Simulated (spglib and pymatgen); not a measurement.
```cif
data_Er12Ga4S24
_chemical_formula_sum 'Er12 Ga4 S24'
_space_group_name_H-M_alt 'Cmc21'
_space_group_IT_number 36
_space_group_name_Hall 'C 2c -2'
_cell_length_a 10.56746
_cell_length_b 13.14117
_cell_length_c 6.38824
_cell_angle_alpha 90.000
_cell_angle_beta 90.000
_cell_angle_gamma 90.000
loop_
_space_group_symop_operation_xyz
  'x, y, z'
  '-x, -y, z+1/2'
  '-x, y, z'
  'x, -y, z+1/2'
  'x+1/2, y+1/2, z'
  '-x+1/2, -y+1/2, z+1/2'
  '-x+1/2, y+1/2, z'
  'x+1/2, -y+1/2, z+1/2'
loop_
_atom_site_label
_atom_site_type_symbol
_atom_site_symmetry_multiplicity
_atom_site_Wyckoff_symbol
_atom_site_fract_x
_atom_site_fract_y
_atom_site_fract_z
_atom_site_occupancy
Er1 Er 4 a 0.00000 0.59727 0.33713 1
Er2 Er 8 b 0.31502 0.40064 0.24610 1
Ga1 Ga 4 a 0.00000 0.20139 0.21052 1
S1 S 4 a 0.00000 0.04052 0.06410 1
S2 S 4 a 0.00000 0.21726 0.56287 1
S3 S 8 b 0.33715 0.03147 0.04312 1
S4 S 8 b 0.16604 0.26824 0.02976 1
```

Problem. Decompose the zone-centre vibrations into irreducible representations and say which are IR or Raman active.

Solution. Point group mm2, 20 atoms in the primitive cell, 60 modes. Γ = 17A1 + 13A2 + 13B1 + 17B2. Acoustic: A1 + B1 + B2. IR active: 16A1 + 12B1 + 16B2. Raman active: 16A1 + 13A2 + 12B1 + 16B2. Silent: none. (Labels as in phonopy's character tables, standard setting.)

Structure: Materials Project mp-7290, relaxed with DFT. (spglib and pymatgen; tolerance 0.01 Å.)
